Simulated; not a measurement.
DFT, PBE, plane waves, the program's default PAW files: InSb, supercell, atoms displaced (from the phase in space group 36, mp-1007661) (In8Sb8), 16 atoms. Basis and mesh were picked for this test and aren't claimed converged.

| Item | Value |
|---|---|
| cell | 9.25, 9.25, 7.62 Å; 90, 90, 120° |
| distance to the nearest atom | 2.72 to 2.81 Å |
| task | single point |
| k mesh | 2×2×4 |
| hamiltonian.xc | pbe |
| kind of files | paw |
| scf.occupations.method | fermi_dirac |
| scf.occupations.width | 0.05 eV |
| output.forces | true |
| binding of workers (--pin) | off |
| k-point pools (--kpoint-pools) | 1 |
| memory maximum (--max-ram) | 8GiB |
| accuracy | medium (default) |
| basis.precision | auto (default) |
| basis.xc_grid | 2 (default) |
| scf.eigensolver.kind | auto (default) |
| scf.mixing.algorithm | auto (default) |
| scf.mixing.preconditioner | auto (default) |
| scf.convergence.dr2_threshold | 5.63987e-07 (default) |
| scf.lower_state_search | light (default) |
| k-points after symmetry | 12 |
| bands at the start | 128 |
| electrons | 224 |
| plane waves at Γ | 11029 |
| cutoff (eV) | 420 |
| FFT grid | 64×64×54 |
| symmetry operations | 1 |

One run each. The counts of a restarted run leave out the earlier run.

All on 4 threads. Base settings, kept where nothing else is said: earlier_run = none (default) (scf.initial_density.chi_scale, scf.initial_density.normalization, checkpoint.read, checkpoint.density_extrapolation, kpoints.initial_grid not set). The settings tried:
- checkpoint.read = first.ck, earlier_run = first_atom_moved_ang=0 orbitals_saved=true scf.convergence.dr2_threshold=0.001
- checkpoint.read = first.ck, earlier_run = first_atom_moved_ang=0 orbitals_saved=false scf.convergence.dr2_threshold=0.001
- scf.initial_density.chi_scale = 0.1
- checkpoint.read = first.ck, earlier_run = first_atom_moved_ang=0.1 orbitals_saved=false, checkpoint.density_extrapolation = follow_atoms
- checkpoint.read = first.ck, earlier_run = first_atom_moved_ang=0 orbitals_saved=false kpoints.mp_grid.grid=1×1×2
- checkpoint.read = first.ck, earlier_run = first_atom_moved_ang=0.03 orbitals_saved=false
- checkpoint.read = first.ck, earlier_run = first_atom_moved_ang=0.3 orbitals_saved=false
- the base settings
- scf.initial_density.chi_scale = 0, scf.initial_density.normalization = cell
- checkpoint.read = first.ck, earlier_run = first_atom_moved_ang=0.1 orbitals_saved=false
- checkpoint.read = first.ck, earlier_run = first_atom_moved_ang=0 orbitals_saved=false hamiltonian.xc=lda
- kpoints.initial_grid = auto
- checkpoint.read = first.ck, earlier_run = first_atom_moved_ang=0.03 orbitals_saved=true, checkpoint.density_extrapolation = none
- checkpoint.read = first.ck, earlier_run = first_atom_moved_ang=0.1 orbitals_saved=false, checkpoint.density_extrapolation = none

Question: Which settings need the fewest SCF iterations (all cycles of the run, searches included), which the most, and do any fail to converge?

Answer: Fewest SCF iterations (all cycles of the run, searches included), with those close behind: checkpoint.read = first.ck, earlier_run = first_atom_moved_ang=0 orbitals_saved=false scf.convergence.dr2_threshold=0.001 (4); checkpoint.read = first.ck, earlier_run = first_atom_moved_ang=0 orbitals_saved=true scf.convergence.dr2_threshold=0.001 (4); checkpoint.read = first.ck, earlier_run = first_atom_moved_ang=0.03 orbitals_saved=false (7). Most among those that reach the base run's result: kpoints.initial_grid = auto (17). All converged.

```csv
setting,"SCF iterations (all cycles of the run, searches included)",applications of H to a band,end
"checkpoint.read = first.ck, earlier_run = first_atom_moved_ang=0 orbitals_saved=false scf.convergence.dr2_threshold=0.001",4,21082,converged
"checkpoint.read = first.ck, earlier_run = first_atom_moved_ang=0 orbitals_saved=true scf.convergence.dr2_threshold=0.001",4,15064,converged
"checkpoint.read = first.ck, earlier_run = first_atom_moved_ang=0.03 orbitals_saved=false",7,25673,converged
the base settings,8,26023,converged
"checkpoint.read = first.ck, earlier_run = first_atom_moved_ang=0.1 orbitals_saved=false",8,27965,converged
"checkpoint.read = first.ck, earlier_run = first_atom_moved_ang=0.1 orbitals_saved=false, checkpoint.density_extrapolation = follow_atoms",8,27965,converged
"checkpoint.read = first.ck, earlier_run = first_atom_moved_ang=0 orbitals_saved=false hamiltonian.xc=lda",8,30092,converged
scf.initial_density.chi_scale = 0.1,9,26090,converged
"checkpoint.read = first.ck, earlier_run = first_atom_moved_ang=0.3 orbitals_saved=false",9,29950,converged
"checkpoint.read = first.ck, earlier_run = first_atom_moved_ang=0 orbitals_saved=false kpoints.mp_grid.grid=1×1×2",9,28152,converged
"scf.initial_density.chi_scale = 0, scf.initial_density.normalization = cell",10,29573,converged
"checkpoint.read = first.ck, earlier_run = first_atom_moved_ang=0.1 orbitals_saved=false, checkpoint.density_extrapolation = none",10,43631,converged
"checkpoint.read = first.ck, earlier_run = first_atom_moved_ang=0.03 orbitals_saved=true, checkpoint.density_extrapolation = none",12,36812,converged
kpoints.initial_grid = auto,17,31466,converged
```

Keys are those of the program.
